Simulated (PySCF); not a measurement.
Gas-phase reaction: 2 BO + SO₃ = B₂O₃ + SO₂

Computed with PySCF and rigid-rotor harmonic-oscillator thermochemistry at 1 bar. 'Table' is the NASA 1993 thermochemical table (part measured, part estimated). After a fit of one offset per element over all species, the range-separated, M06-2X, PBE0/def2-QZVP and CCSD(T)/def2-TZVPP enthalpies, where run, lie to one side of the table for BO (+18 kJ/mol): a fault of the table's entry, another state or a shared error of the levels is possible; this was not checked at source. † marks an energy on the PBE0/def2-TZVP geometry and frequencies; other levels use their own. MP2 freezes the core. 6-31G* has spherical d functions here. Open shells (unrestricted): BO (multiplicity 2); the rest are closed-shell singlets. MP2 isn't extrapolated to the basis-set limit; its ΔH°(298 K) is -831.9 kJ in def2-SVP and -749.6 kJ in def2-TZVPP. The harmonic model lacks anharmonicity and excited electronic states, which grow with temperature; levels with a mode under 35 cm⁻¹ are left out. Soft modes under 120 cm⁻¹ make the harmonic entropy rough for B₂O₃. The table's entry may be an old estimate for BO, B₂O₃ (not checked at source). Warning, point group unlike the PBE0 one: B₂O₃ (PBE/def2-SVP).

```csv
level,"ΔH°(298 K), kJ",minus table,"ΔG°(600 K), kJ"
table,-737.0,-,-658.1
BLYP/def2-TZVP†,-752.9,-15.9,-675.0
HF/6-31G*,-735.0,2.0,-656.5
HF/def2-TZVP†,-671.7,65.3,-593.8
MP2/def2-SVP†,-831.9,-94.9,-753.9
MP2/def2-TZVPP†,-749.6,-12.6,-671.7
PBE/def2-SVP,-807.9,-70.9,-732.4
PBE/def2-TZVP†,-734.6,2.4,-656.7
PBE0/def2-QZVP†,-741.8,-4.8,-663.9
PBE0/def2-TZVP,-741.0,-4.0,-663.1
r2SCAN/def2-TZVP†,-712.5,24.5,-634.6
```
